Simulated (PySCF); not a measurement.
Gas-phase reaction: 2 SnH3F ⇌ SnH2F2 + SnH2 + 2 H

Method: PySCF energies (xtb for GFN2) plus ideal-gas RRHO corrections (1 bar). † marks an energy on the PBE0/def2-TZVP geometry and frequencies; other levels use their own. MP2 freezes the core. Open shells (unrestricted): H (multiplicity 2); the rest are closed-shell singlets. GFN2 has no spin-polarisation term. B3LYP is the form with VWN-RPA correlation. Sn: scalar-relativistic def2 core potential, no spin-orbit coupling. SnH3F, SnH2F2, SnH2: computed as isolated molecules; such fragments, hydroxides, amides, oligomers or adducts are transient or little studied in the gas. MP2 isn't extrapolated to the basis-set limit.

```
level              ΔH°(298 K), kJ
-----------------  --------------
B3LYP/def2-TZVP†              500
BLYP/def2-TZVP†               481
GFN2-xTB                      491
HF/def2-TZVP†                 408
MP2/def2-TZVPP†               ___
PBE0/def2-SVP†                ___
r2SCAN/def2-TZVP†             ___
```

What belongs in the gaps?


- MP2/def2-TZVPP†, ΔH°(298 K), kJ: 491
- PBE0/def2-SVP†, ΔH°(298 K), kJ: 493
- r2SCAN/def2-TZVP†, ΔH°(298 K), kJ: 510
